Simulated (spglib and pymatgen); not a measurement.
Film: Gd2CBr, P6₃/mmc (No. 194), a = b = 3.7359 Å, c = 14.2721 Å, α = β = 90.00°, γ = 120.00°.

Substrate: ZnO, P6₃mc (No. 186), a = b = 3.2373 Å, c = 5.2221 Å, α = β = 90.00°, γ = 120.00°; face (110).

### Question
Find a small coincidence cell for low-index faces of Gd2CBr on ZnO (110), and its misfit.

### Answer
This is not unique; one that fits is lattice matching after Zur and McGill, cells up to 250 Å², about 3 % in length and 1 % in angle, strain as put on the film; geometry alone, chemistry at the interface ignored.

```csv
film face,film meshes,substrate meshes,area (Å²),side 1 (Å),side 2 (Å),angle (°),strain 1 (%),strain 2 (%)
(001),14,6,175.7,7.66,22.99,85.9,+2.6,+1.2
(100),none,–,–,–,–,–,–,–
(110),none,–,–,–,–,–,–,–
(101),none,–,–,–,–,–,–,–
```

ZnO: The structure is the DFT-relaxed one (GGA, GGA+U or r2SCAN) of Materials Project entry mp-2133.

The structure is the DFT-relaxed one (GGA, GGA+U or r2SCAN) of Materials Project entry mp-28522. By spglib and pymatgen, symprec 0.01 Å.
